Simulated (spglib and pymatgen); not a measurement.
Space group Fd-3m, origin choice 1 (No. 227); a = b = c = 11.1824 Å, α = β = γ = 90.00°

```json
[
 {"atom": "Mg", "site": "8a", "symmetry": "-43m", "x": "0.0000", "y": "0.0000", "z": "0.0000"},
 {"atom": "Sc", "site": "16d", "symmetry": ".-3m", "x": "0.6250", "y": "0.6250", "z": "0.6250"},
 {"atom": "Se", "site": "32e", "symmetry": ".3m", "x": "0.3823", "y": "0.3823", "z": "0.3823"}
]
```

Question: List the strongest reflections for Co Kα radiation (λ = 1.79026 Å).

Answer: Simulated powder pattern, Co Kα, λ = 1.79026 Å (kinematic, ideal powder, no thermal factors, no anomalous dispersion; the 30 strongest lines at most, above 1 %, up to 2θ = 90°):

| 2θ (°) | d (Å) | I/Imax (%) | hkl |
|---|---|---|---|
| 15.94 | 6.456 | 19 | (111) |
| 26.17 | 3.954 | 3.0 | (220) |
| 30.79 | 3.372 | 15 | (311) |
| 32.20 | 3.228 | 70 | (222) |
| 37.35 | 2.796 | 100 | (400) |
| 49.16 | 2.152 | 16 | (511)+(333) |
| 53.85 | 1.977 | 87 | (440) |
| 56.53 | 1.890 | 3.7 | (531) |
| 63.32 | 1.705 | 1.8 | (533) |
| 64.14 | 1.686 | 28 | (622) |
| 67.36 | 1.614 | 22 | (444) |
| 69.73 | 1.566 | 4.9 | (551)+(711) |
| 75.88 | 1.456 | 4.3 | (553)+(731) |
| 79.64 | 1.398 | 13 | (800) |
| 81.87 | 1.366 | 1.4 | (733) |
| 87.77 | 1.291 | 3.6 | (555)+(751) |
| 88.51 | 1.283 | 12 | (662) |

Structure: Materials Project mp-1001019, relaxed with DFT. Analysis: spglib and pymatgen, 0.01 Å.
